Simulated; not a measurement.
AlF, closed-shell singlet (the spin of the measured ground state), most abundant isotopes (18.9984 and 26.9815 u). Constants from fifth-degree fits in 1/R to seven points on the lowest solution found; no spin–orbit coupling, no relativity up to Kr; ω_e x_e and α_e move by some per cent with the fit.

Frozen-core correlation. CBS: X⁻³ extrapolation of the correlation energy, Hartree–Fock from the larger set.

Programs: an electronic-structure code (Gaussian basis) for Hartree–Fock, density functionals and correlated methods.

At CCSD(T)/CBS(aug-cc-pV(T+d)Z, aug-cc-pV(Q+d)Z): B₀ = 0.54425 cm⁻¹, fundamental 789 cm⁻¹.

Task: Taking the state as ¹Σ, work out the ideal-gas entropy and heat capacity at 298.15 K and 1 bar (rigid rotor, harmonic oscillator at the fundamental, no nuclear spin).

Result: 
Translation: S = R(1.5 ln M + 2.5 ln T − 1.1517) with M = 45.980 u gives 156.60 J/(mol K). Rotation: q = kT/(σhcB₀) = 380.8 with σ = 1 and hc/k = 1.43878 cm K, S = R(ln q + 1) = 57.72. Vibration: u = hcν/kT = 3.807, S = R(u/(eᵘ − 1) − ln(1 − e⁻ᵘ)) = 0.91. Sum S° = 215.2 J/(mol K). C_p = 7R/2 + R u² eᵘ/(eᵘ − 1)² = 31.90 J/(mol K).

The program is a quantum-chemistry and plane-wave code.
